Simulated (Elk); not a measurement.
**A self-consistent single point of TiZn3 (P1, 4 atoms in the cell) with Elk**

Method: PBEsol, all-electron FP-LAPW, Elk's shipped species files, APW+lo basis with extra local orbitals (Elk 10.2.4).

Input:

```
tasks
  0

xctype
  22

tforce
  .true.

rgkmax
  7.5

gmaxvr
  18.0

lmaxapw
  10

lmaxo
  8

nxlo
  2

lorbcnd
  .true.

lradstp
  2

nrmtscf
  2.0

rmtscf
  0.99

lmaxi
  4

stype
  3

swidth
  0.00499791

avec
    7.3337058362    0.0000000000    0.0000000000
    0.0000000000    7.3337058362    0.0000000000
    0.0000000000    0.0000000000    7.3337058362

atoms
  2   : nspecies
  'Ti.in'   : spfname
  1   : natoms; atposl, bfcmt below
  -0.0045880000  0.0097140000  0.0009940000    0.0 0.0 0.0
  'Zn.in'   : spfname
  3   : natoms; atposl, bfcmt below
  0.0024780000  0.4982150000  0.4954730000    0.0 0.0 0.0
  0.5133130000  0.0046710000  0.5007250000    0.0 0.0 0.0
  0.4887970000  0.4873990000  0.0028080000    0.0 0.0 0.0

ngridk
  5 5 5
```

The program printed (abridged):

```
│ Elk code version 10.2.4 │

All units are atomic (Hartree, Bohr, etc.)

│ Ground-state run starting from atomic densities │

Lattice vectors :
   7.333705836       0.000000000       0.000000000
   0.000000000       7.333705836       0.000000000
   0.000000000       0.000000000       7.333705836

Unit cell volume      :    394.4304706
Brillouin zone volume :   0.6288819753

Muffin-tin inner radius fraction :   0.1000000000E-01

Nuclei treated as point charges

Species :    1 (Ti)
 parameters loaded from : Ti.in
 name : titanium
 nuclear charge    :   -22.00000000
 electronic charge :    22.00000000
 atomic mass :    87256.20310
 muffin-tin radius :    2.376000000
 number of radial points in muffin-tin :    999
 atomic positions (lattice), magnetic fields (Cartesian) :
   1 :   0.00000000  0.00000000  0.00000000    0.00000000  0.00000000  0.00000000

Species :    2 (Zn)
 parameters loaded from : Zn.in
 name : zinc
 nuclear charge    :   -30.00000000
 electronic charge :    30.00000000
 atomic mass :    119233.3129
 muffin-tin radius :    2.376000000
 number of radial points in muffin-tin :    999
 atomic positions (lattice), magnetic fields (Cartesian) :
   1 :   0.00706600  0.48850100  0.49447900    0.00000000  0.00000000  0.00000000
   2 :   0.51790100  0.99495700  0.49973100    0.00000000  0.00000000  0.00000000
   3 :   0.49338500  0.47768500  0.00181400    0.00000000  0.00000000  0.00000000

Total number of atoms per unit cell :    4

Spin treatment :
 spin-unpolarised

Number of Bravais lattice symmetries :   48
Number of crystal symmetries         :    1
Crystal has no inversion symmetry
Complex Hermitian eigensolver will be used

k-point grid :      5     5     5
k-point offset :    0.000000000       0.000000000       0.000000000
k-point set is reduced with full crystal symmetry group
Total number of k-points :      125

Muffin-tin radius times maximum |G+k| :    7.500000000
 using average radius
   [... lines left out ...]
Maximum |G| for potential and density :    18.00000000
 potential will be trimmed for |G| > 2 gkmax
Constant for pseudocharge density :   11
Radial integration step length :    2

G-vector grid sizes :     45    45    45
Number of G-vectors :    38911

Maximum angular momentum used for
 APW functions                      :   10
 outer part of muffin-tin           :    8
 inner part of muffin-tin           :    4

Total nuclear charge    :   -112.0000000
Total core charge       :    46.00000000
Total valence charge    :    66.00000000
Total excess charge     :    0.000000000
Total electronic charge :    112.0000000

Effective Wigner radius, rₛ :   0.9438173180

Number of empty states         :   16
Total number of valence states :   49
Total number of core states    :   46

Conduction state local-orbitals added automatically
Total number of local-orbitals :  452

Exchange-correlation functional :     22     0     0
 PBEsol, Phys. Rev. Lett. 100, 136406 (2008)
 gradient requirement :    1
 generalised gradient approximation (GGA)

Smearing type :    3
 Fermi-Dirac
Smearing width :   0.4997910000E-02
Effective electronic temperature (K) :    1578.215154

Mixing type :    3
 Broyden mixing, J. Phys. A: Math. Gen. 17, L317 (1984)

Kohn-Sham potential initialised from atomic data
│ Self-consistent loop started │
│ Loop number : 1 │
 total energy                :     -6225.23427207
│ Loop number : 2 │
 total energy                :     -6226.06166961
RMS change in Kohn-Sham potential (target) :   0.2120123112     (  0.1000000000E-05)
Absolute change in total energy (target)   :   0.8273975392     (  0.1000000000E-03)
│ Loop number : 3 │
 total energy                :     -6226.98347977
RMS change in Kohn-Sham potential (target) :   0.2050284682     (  0.1000000000E-05)
Absolute change in total energy (target)   :    1.128659549     (  0.1000000000E-03)
│ Loop number : 4 │
 total energy                :     -6227.07506605
RMS change in Kohn-Sham potential (target) :   0.1956677175     (  0.1000000000E-05)
Absolute change in total energy (target)   :   0.3737511695     (  0.1000000000E-03)
│ Loop number : 5 │
 total energy                :     -6231.17924969
RMS change in Kohn-Sham potential (target) :   0.1181950321     (  0.1000000000E-05)
Absolute change in total energy (target)   :    4.197621425     (  0.1000000000E-03)
   [... lines left out ...]
Absolute change in total energy (target)   :   0.3839130968E-02 (  0.1000000000E-03)
│ Loop number : 13 │
 total energy                :     -6237.07756659
RMS change in Kohn-Sham potential (target) :   0.5892454351E-05 (  0.1000000000E-05)
Absolute change in total energy (target)   :   0.7575483332E-03 (  0.1000000000E-03)
│ Loop number : 14 │
 total energy                :     -6237.07772661
RMS change in Kohn-Sham potential (target) :   0.2990163752E-05 (  0.1000000000E-05)
Absolute change in total energy (target)   :   0.3494059019E-03 (  0.1000000000E-03)
│ Loop number : 15 │
 total energy                :     -6237.07774363
RMS change in Kohn-Sham potential (target) :   0.2883980833E-06 (  0.1000000000E-05)
Absolute change in total energy (target)   :   0.1043699867E-03 (  0.1000000000E-03)
│ Loop number : 16 │
 total energy                :     -6237.07775094
RMS change in Kohn-Sham potential (target) :   0.1186847411E-06 (  0.1000000000E-05)
Absolute change in total energy (target)   :   0.3340693365E-04 (  0.1000000000E-03)
Convergence targets achieved

│ Loop number : 17 │

Energies :
 Fermi                       :     0.266919979058
 sum of eigenvalues          :     -3576.46319046
 electron kinetic            :      6343.07806811
 core electron kinetic       :      5633.72647574
 Coulomb                     :     -12328.1401063
 Coulomb potential           :     -9589.29296885
 nuclear-nuclear             :     -785.986801697
 electron-nuclear            :     -13495.0136403
 Hartree                     :      1952.86033574
 Madelung                    :     -7533.49362186
 xc potential                :     -330.248289715
 exchange                    :     -245.946153868
 correlation                 :     -6.06236477668
 electron entropic           :    -0.718827144113E-02
 total energy                :     -6237.07774510

Density of states at Fermi energy :    90.67728604
 (states/Hartree/unit cell)

Estimated indirect band gap :   0.4818089809E-02
 from k-point    102 to k-point     19
Estimated direct band gap   :   0.3014936967E-01
 at k-point     33

Charges :
 core                        :    46.00000000
 valence                     :    66.00000000
 interstitial                :    4.702109641
 muffin-tins (core leakage)
  species :    1 (Ti)
   atom    1                 :    20.28088164     (  0.7997655871E-09)
  species :    2 (Zn)
   atom    1                 :    29.00481501     (  0.9557751232E-04)
   atom    2                 :    29.00539865     (  0.9557967638E-04)
   atom    3                 :    29.00679507     (  0.9558746738E-04)
 total in muffin-tins        :    107.2978904
 total calculated charge     :    111.9994316
 total charge                :    112.0000000
 error                       :   0.5684446974E-03

│ Self-consistent loop stopped │

Forces :
 species :    1 (Ti)
  atom :    1
   Hellmann-Feynman          :     0.00694043   -0.02109073   -0.00357911
   IBS                       :    -0.00331309    0.01093559    0.00198186
   total force               :     0.00362734   -0.01015515   -0.00159725
   total magnitude           :     0.01090118
 species :    2 (Zn)
  atom :    1
   Hellmann-Feynman          :    -0.00571951   -0.02233330   -0.01556376
   IBS                       :     0.00502094    0.02671432    0.01792171
   total force               :    -0.00069857    0.00438101    0.00235795
   total magnitude           :     0.00502406
  atom :    2
   Hellmann-Feynman          :     0.04436351    0.02019401   -0.00050153
   IBS                       :    -0.05025407   -0.02267262    0.00095428
   total force               :    -0.00589056   -0.00247861    0.00045275
   total magnitude           :     0.00640680
  atom :    3
   Hellmann-Feynman          :    -0.02546114   -0.05277297    0.00387407
   IBS                       :     0.02842293    0.06102571   -0.00508752
   total force               :     0.00296178    0.00825274   -0.00121345
   total magnitude           :     0.00885169
```

The run converged in 17 iterations. The count includes the last loop, which Elk runs after its targets are met.

The starting cell comes from a database of computed structures (which also holds hypothetical and non-ambient phases and stackings), without a prior relaxation at this level. Its atoms were displaced at random from the sites of space group no. 221. Spin polarisation is off. Values depend on the basis (sphere radii, cutoffs, local orbitals), which need not be converged. The log's line on a gap gives a spacing of levels on this mesh, which the program prints for metals too.

Cost on one core of a shared machine: roughly 10 min.
